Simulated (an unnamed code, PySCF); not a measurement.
Bond stretch in AlH, singlet.

Levels: MRCISD+Q = FIC MRCISD+Q on CASSCF(4,5)/cc-pVDZ, frozen core (unnamed code); UKS-LDA (SVWN5)/6-31G* = unrestricted LDA (SVWN5)/6-31G*, spherical d in PySCF; UKS-PBE = unrestricted PBE/cc-pVDZ in the unnamed code.

Energies are in kcal/mol, each relative to the lowest point of its own curve near equilibrium.

```
R / Å  MRCISD+Q  UKS-LDA (SVWN5)/6-31G*  UKS-PBE
-----  --------  ----------------------  -------
1.25       35.0                    39.2     37.7
1.35        ___                    20.0     19.4
1.40       11.2                    13.5     13.2
1.50        ___                     5.0      5.0
1.59        ___                     1.2      1.3
1.66        0.0                     0.1      0.1
1.68        0.0                     0.0      0.0
1.80        1.9                     1.0      0.9
1.82        ___                     1.4      1.3
1.93        ___                     4.4      4.1
2.06       11.2                     9.0      8.6
2.24        ___                    16.5     15.9
2.48       30.1                    27.1     26.2
2.74       40.5                    38.1     36.9
2.98       48.5                    47.3     45.8
3.30       56.4                    57.8     54.9
3.74       62.7                    66.4     61.6
4.08       65.1                    70.2     64.5
4.44          —                    72.7     66.4
5.00          —                    75.0     67.6
5.78          —                    76.4     67.8
6.68          —                    77.0     67.8
```

Q: Fill in the missing entries.

A: 
- 1.35, MRCISD+Q: 17.1
- 1.50, MRCISD+Q: 3.7
- 1.59, MRCISD+Q: 0.6
- 1.82, MRCISD+Q: 2.4
- 1.93, MRCISD+Q: 5.9
- 2.24, MRCISD+Q: 19.3

Dashes: no converged value, or the column stops at the first point that the program doubted or that broke a chosen test of continuity, which isn't proof of a fault.

The unrestricted determinant behind UKS-LDA (SVWN5)/6-31G*, UKS-PBE is spin-contaminated at 3.30 to 6.68 Å (<S²> up to 1.0, against 0.00 for a pure singlet).
